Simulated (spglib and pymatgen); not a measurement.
Film: PrAl3Ag, I4mm (No. 107), a = b = 4.3053 Å, c = 11.0944 Å, α = β = γ = 90.00°.

Substrate: SrTiO3, Pm-3m (No. 221), a = b = c = 3.9127 Å, α = β = γ = 90.00°; face (001).

### Question
How well do low-index faces of PrAl3Ag match SrTiO3 (001)? Give a small common cell within about 3 % in length and 1 % in angle.

### Answer
Several could match; the one computed here: lattice matching after Zur and McGill, cells up to 250 Å², about 3 % in length and 1 % in angle, strain as put on the film; geometry alone, chemistry at the interface ignored.

```tsv
film face	film meshes	substrate meshes	area (Å²)	side 1 (Å)	side 2 (Å)	angle (°)	strain 1 (%)	strain 2 (%)
(001)	4	5	76.5	8.75	8.75	90.0	+1.6	+1.6
(100)	5	15	229.6	11.74	19.95	78.7	-1.4	-2.6
(110)	7	15	229.6	16.13	16.13	61.9	-0.4	-2.1
(101)	none	–	–	–	–	–	–	–
```

SrTiO3: The structure is the DFT-relaxed one (GGA, GGA+U or r2SCAN) of Materials Project entry mp-5229.

Structure: Materials Project mp-1219803, relaxed with DFT. Analysis: spglib and pymatgen, 0.01 Å.
